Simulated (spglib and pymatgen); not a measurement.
Space group P6/mmm (No. 191); a = 5.656 Å, b = 5.656 Å, c = 2.967 Å, α = 90.00°, β = 90.00°, γ = 120.00°

| atom | site | symmetry | x | y | z |
|---|---|---|---|---|---|
| Nd | 1b | 6/mmm | 0.0000 | 0.0000 | 0.5000 |
| B | 2d | -6m2 | 0.3333 | 0.6667 | 0.5000 |
| Ir | 3f | mmm | 0.0000 | 0.5000 | 0.0000 |

### Question
Decompose the zone-centre vibrations into irreducible representations and say which are IR or Raman active.

### Answer
Point group 6/mmm, 6 atoms in the primitive cell, 18 modes. Γ = B1g + E2g + 3A2u + B1u + B2u + 4E1u + E2u. Acoustic: A2u + E1u. IR active: 2A2u + 3E1u. Raman active: E2g. Silent: B1g + B1u + B2u + E2u. (Labels as in phonopy's character tables, standard setting.)

The structure is the DFT-relaxed one (GGA, GGA+U or r2SCAN) of Materials Project entry mp-1025068. Worked out with spglib and pymatgen to 0.01 Å.
